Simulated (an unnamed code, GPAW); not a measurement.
# Dielectric function and optical constants of InF (model structure), part 2 of 3

Aim: the dielectric function of InF (model structure), and the optical constants that follow from it. The cell was made here by substitution or stacking, whether or not such a phase is known. It was built so: All Tl replaced by In in the I4/mmm structure of TlF. The cell is first relaxed with the unnamed code.

GPAW 26.7.0; DFT, PBE, plane-wave PAW (GPAW data sets), scalar-relativistic, RPA, optical limit.

So far: The structure; Relaxation.

## Step 3: Ground state

First the ground state: is it a metal or has it a gap?

This step: DFT, PBE, plane-wave PAW (GPAW data sets), scalar-relativistic, ground state (GPAW 26.7.0).

The input, gs.py:

```python
from ase import Atoms
from ase.dft.bandgap import bandgap
from gpaw import GPAW, PW, FermiDirac

atoms = Atoms(['In', 'F'],
              cell=[[-1.97309510, 1.97309510, 2.79371429],
                    [1.97309510, -1.97309510, 2.79371429],
                    [1.97309510, 1.97309510, -2.79371429]],
              scaled_positions=[[0.00000000, 0.00000000, 0.00000000],
                                [0.50000000, 0.50000000, 1.00000000]],
              pbc=[True, True, True])
atoms.calc = GPAW(mode=PW(500), xc='PBE', kpts={'size': (8, 8, 8), 'gamma': True},
                  occupations=FermiDirac(0.05), maxiter=150, txt='gs.txt')
print('energy (eV)', atoms.get_potential_energy())
print('Fermi level (eV)', atoms.calc.get_fermi_level())
print('valence electrons', atoms.calc.get_number_of_electrons())
print('gap (eV)', bandgap(atoms.calc, output=None)[0])
print('direct gap (eV)', bandgap(atoms.calc, direct=True, output=None)[0])
atoms.calc.write('gs.gpw')
```

Run with:

```sh
$ OMP_NUM_THREADS=1 python gs.py
```

Numbers of over 12 decimals in the logs are rounded to 6 here.

What it wrote:

```text
__  _  _
 | _ |_)|_||  |
 |__||  | ||/\| - 26.7.0

Versions:
  Python: 3.12.14
  ASE:    3.29.0
  Numpy:  2.5.5
  Scipy:  1.18.1
  Libxc:  7.0.0

Input parameters:
  mode=PW(ecut=500.0),
  kpts=MonkhorstPack(size=(8, 8, 8), gamma=True),
  maxiter=150,
  occupations=Occupations(name='fermi-dirac', width=0.05, fixmagmom=False),
  xc=XC(name='PBE')

Diagonalizing LCAO Hamiltonian
Converting LCAO to pw mode

              F
       In

Atoms  # Å, Bohr magnetons
|   | symbol |        x |        y |        z |    initial magnetic moments |
| 0 |     In | 0.000000 | 0.000000 | 0.000000 | ( 0.0000,  0.0000,  0.0000) |
| 1 |      F | 1.973095 | 1.973095 | 0.000000 | ( 0.0000,  0.0000,  0.0000) |

Unit cell  # Å
| periodic |         x |         y |         z |  lengths |     angles |
|      yes | -1.973095 |  1.973095 |  2.793714 | 3.948550 | 120.039537 |
|      yes |  1.973095 | -1.973095 |  2.793714 | 3.948550 | 120.039537 |
|      yes |  1.973095 |  1.973095 | -2.793714 | 3.948550 |  89.931533 |

Number of symmetries: 16
Symmetry operations  # r_c * U_cc + t_c -> r_c
|    | kind |            matrix            |
|  0 |  σ   |  1, 1, 1,  0, 0,-1,  0,-1, 0 |
|  1 |  C4  |  1, 1, 1,  0, 0,-1, -1, 0, 0 |
|  2 |  E   |  1, 0, 0,  0, 1, 0,  0, 0, 1 |
|  3 |  σ   |  1, 0, 0,  0, 1, 0, -1,-1,-1 |
|  4 |  σ   |  0, 1, 0,  1, 0, 0,  0, 0, 1 |
|  5 |  C2  |  0, 1, 0,  1, 0, 0, -1,-1,-1 |
|  6 |  C2  |  0, 0, 1, -1,-1,-1,  1, 0, 0 |
|  7 |  S4  |  0, 0, 1, -1,-1,-1,  0, 1, 0 |
|  8 |  C4  |  0, 0,-1,  1, 1, 1,  0,-1, 0 |
|  9 |  σ   |  0, 0,-1,  1, 1, 1, -1, 0, 0 |
| 10 |  σ   |  0,-1, 0, -1, 0, 0,  1, 1, 1 |
| 11 |  C2  |  0,-1, 0, -1, 0, 0,  0, 0,-1 |
| 12 |  C2  | -1, 0, 0,  0,-1, 0,  1, 1, 1 |
| 13 |  i   | -1, 0, 0,  0,-1, 0,  0, 0,-1 |
| 14 |  S4  | -1,-1,-1,  0, 0, 1,  1, 0, 0 |
| 15 |  C2  | -1,-1,-1,  0, 0, 1,  0, 1, 0 |

BZ-sampling:
  Number of BZ points: 512
  Number of IBZ points: 59

  Monkhorst-Pack size: [8, 8, 8]
  Monkhorst-Pack shift: [0.0625, 0.0625, 0.0625]

K-points  # in reciprocal-cell coordinates
|     |                                coordinates |     weight |
|   0 | (  0.00000000,   0.00000000,   0.00000000) | 0.00195312 |
|   1 | (  0.12500000,  -0.12500000,   0.00000000) | 0.00781250 |
|   2 | (  0.12500000,  -0.12500000,   0.12500000) | 0.00781250 |
|   3 | (  0.12500000,   0.00000000,   0.00000000) | 0.01562500 |
|   4 | (  0.12500000,   0.12500000,  -0.12500000) | 0.00390625 |
|   5 | (  0.25000000,  -0.25000000,   0.00000000) | 0.00781250 |
|   6 | (  0.25000000,  -0.25000000,   0.12500000) | 0.01562500 |
|   7 | (  0.25000000,  -0.25000000,   0.25000000) | 0.00781250 |
|   8 | (  0.25000000,  -0.12500000,   0.00000000) | 0.03125000 |
|   9 | (  0.25000000,  -0.12500000,   0.12500000) | 0.01562500 |
| ... |                                            |            |
|  58 | (  0.50000000,   0.50000000,   0.50000000) | 0.00195312 |

Plane wave coefficients: 1124
Cutoff: 500.0 eV

Spin-components: 1 (collinear spins)
Bands:           13
Projectors:      11
Spin-degeneracy: 2
Datatype:        complex128

Parallelization:
  kpt:    1
  domain: 1
  band:   1

Density:
  Valence electrons: 20.0
  Components: 1
  Grid points: [21 21 21]
  Charge: 0.0  # |e|

Potential:
  Grid points: [21 21 21]

species:
  In:
    name:    Indium
    id:
    Z:       49.0
    valence: 13
    core:    36
    charge:  0.0  # [|e|]
    compensation charges:
      type: gauss
      rc: 0.36  # [Å]
      lmax: 2
    cutoffs:
      filter: 2.09  # [Å]
      core: 2.48  # [Å]
    projectors
    | kind |    occ | energy [eV] | rcut [Å] |
    |   5s |  2.000 |      -8.203 |    1.185 |
    |   5p |  1.000 |      -2.521 |    1.244 |
    |   4d | 10.000 |     -18.629 |    1.148 |
    |    s |        |      19.008 |    1.185 |
    |    p |        |      24.691 |    1.244 |
    |    d |        |       8.583 |    1.148 |

    Using partial waves for In as LCAO basis

  F:
    name:    Fluorine
    id:
    Z:       9.0
    valence: 7
    core:    2
    charge:  0.0  # [|e|]
    compensation charges:
      type: gauss
      rc: 0.20  # [Å]
      lmax: 2
    cutoffs:
      filter: 1.14  # [Å]
      core: 0.74  # [Å]
    projectors
    | kind |    occ | energy [eV] | rcut [Å] |
    |   2s |  2.000 |     -29.898 |    0.635 |
    |   2p |  5.000 |     -11.110 |    0.635 |
    |    s |        |      -2.687 |    0.635 |
    |    p |        |      16.102 |    0.635 |
    |    d |        |       0.000 |    0.635 |

    Using partial waves for F as LCAO basis

Reference energy: -162689.500445  # eV

eigensolver:
  PPCG
  Converge bands: occupied
  niter=2

density mixing:
  MSR1-Mixer
  Pratt-step length: 0.05
  Maximum mixing coefficient: 0.75
  Old densities: 10
  SVD Regularization: 0.005
  Good broyden scale: 1.0
  Trust region scale: 1.0
  Backstep threshold: 4.0
  History deletion threshold: 6.0
  Fourier metric: weight=20.0, sigma=0.015

occupation numbers:
  Fermi-Dirac:
    width: 0.0500  # eV

poisson solver:
  ecut: 4000.0  # eV

xc functional:
  name: PBE with 2 nearest neighbor stencil

convergence criteria:
- Maximum [total energy] change in last 3 cyles: 0.0005 eV / valence electron
- Maximum integral of absolute [dens]ity change: 0.0001 electrons / valence electron
- Maximum integral of absolute [eigenst]ate change: 4e-08 eV^2 / valence electron
maximum number of iterations: 150

SCF iterations
|iter     |      energy | eigst |  dens |
|iter:   1||   -8.439705 | -0.52 |       |
|iter:   2||   -8.170266 | -2.02 | -1.20 |
|iter:   3||   -7.488208 | -0.76 | -1.24 |
|iter:   4||   -7.470229 | -2.54 | -1.65 |
|iter:   5||   -7.465611 | -3.47 | -1.90 |
|iter:   6||   -7.465616c| -4.36 | -2.72 |
|iter:   7||   -7.465700c| -5.31 | -3.07 |
|iter:   8||   -7.465697c| -6.02 | -3.90 |
|iter:   9||   -7.465697c| -7.85c| -4.65c|

Converged in 9 steps
Energy contributions relative to reference atoms: (reference = -162689.500445)

Energy contributions:
  Kinetic:          18.818530
  Coulomb:         -18.940151
  Zero:              0.407156
  External:          0.000000
  Xc:               -7.751232
  Entropy:          -0.000000
  Spinorbit:         0.000000
  ----------------------------
  Free energy:      -7.465697
  Extrapolated:     -7.465697

dipole moment: (-12.588824, -12.588824, -1.089572)  # |e|*Ang

Fermi level: 3.599
Eigenvalues  # (at kpt = [0.000, 0.000, 0.000])
| band index |      eig [eV] | occ [0-2] |
|          0 |       -18.814 |     2.000 |
|        ... |               |           |
|          2 |       -10.218 |     2.000 |
|          3 |       -10.218 |     2.000 |
|          4 |       -10.163 |     2.000 |
|          5 |       -10.162 |     2.000 |
|          6 |        -1.478 |     2.000 |
|          7 |        -0.281 |     2.000 |
|          8 |        -0.280 |     2.000 |
|          9 |        -0.277 |     2.000 |
|         10 |        11.502 |     0.000 |
|         11 |        11.517 |     0.000 |
|         12 |        11.517 |     0.000 |

Gap: 1.087 eV
Transition (v -> c):
  (s=0, k=40, n=9, [0.50, 0.00, 0.50]) -> (s=0, k=40, n=10, [0.50, 0.00, 0.50])
No difference between direct/indirect transitions

--- standard output ---
energy (eV) -7.465697
Fermi level (eV) 3.599447
valence electrons 20.0
gap (eV) 1.087378
direct gap (eV) 1.087378
```

Read-outs, printed or worked out from the files:

```
energy                 : -7.466 eV
Fermi energy           : 3.599 eV
gap on the k-mesh      : 1.087 eV
direct gap on the mesh : 1.087 eV
electrons              : 20
```

There is a gap, 1.09 eV on this mesh (points off the mesh can give less), so no carriers' term is needed.

## Step 4: Bands for the response

At the fixed density, many empty bands are solved on the mesh of the response, since the spectrum sums over them.

This step: DFT, PBE, plane-wave PAW (GPAW data sets), scalar-relativistic, bands at fixed density (GPAW 26.7.0).

The input, nscf.py:

```python
from ase.dft.bandgap import bandgap
from gpaw import GPAW, FermiDirac

calc = GPAW('gs.gpw').fixed_density(kpts={'size': (12, 12, 12), 'gamma': True}, nbands=39, convergence={'bands': 33},
                                    occupations=FermiDirac(0.001), txt='nscf.txt')
print('gap (eV)', bandgap(calc, output=None)[0])
print('direct gap (eV)', bandgap(calc, direct=True, output=None)[0])
print('top band over the Fermi level (eV)', min(calc.get_eigenvalues(kpt=k)[32] for k in range(len(calc.get_ibz_k_points()))) - calc.get_fermi_level())
calc.write('full.gpw', mode='all')
```

Run with:

```sh
$ OMP_NUM_THREADS=1 python nscf.py
```

What it wrote:

```text
Diagonalizing LCAO Hamiltonian
Converting LCAO to pw mode
convergence criteria:
- Maximum integral of absolute [eigenst]ate change: 4e-08 eV^2 / valence electron
maximum number of iterations: 150

SCF iterations
|iter     |      energy | eigst |  dens |
|iter:   1||             | +3.44 |       |
|iter:   2||             | +1.93 |       |
|iter:   3||             | +0.70 |       |
|iter:   4||             | -0.19 |       |
|iter:   5||             | -0.97 |       |
|iter:   6||             | -1.72 |       |
|iter:   7||             | -2.50 |       |
|iter:   8||             | -3.18 |       |
|iter:   9||             | -3.88 |       |
|iter:  10||             | -4.51 |       |
|iter:  11||             | -5.10 |       |
|iter:  12||             | -5.73 |       |
|iter:  13||             | -6.37 |       |
|iter:  14||             | -6.99 |       |
|iter:  15||             | -7.60c|       |
SCF steps: 15
  __  _  _
 | _ |_)|_||  |
 |__||  | ||/\| - 26.7.0

Versions:
  Python: 3.12.14
  ASE:    3.29.0
  Numpy:  2.5.5
  Scipy:  1.18.1
  Libxc:  7.0.0

Input parameters:
  mode=PW(ecut=500.0),
  convergence={'bands': 33},
  gpts=array([21, 21, 21]),
  kpts=MonkhorstPack(size=(12, 12, 12), gamma=True),
  maxiter=150,
  nbands=39,
  occupations=Occupations(name='fermi-dirac', width=0.001, fixmagmom=False),
  parallel={},
  xc=XC(name='PBE')

--- standard output ---
gap (eV) 1.087378
direct gap (eV) 1.087378
top band over the Fermi level (eV) 31.247488
```

[end of part 2 of 3]

[Machine, clock and banner lines and Python warnings are left out of the logs.]

[Logs are printed without paths, hosts, clocks, repeated set-up lines and the standing remarks that a program may print on its own settings, such as how far it seeks lower states.]

[Hosts, paths, dates, database ids (printed as entryN), source tags and the programs' standing remarks are cut or masked in the printed files.]
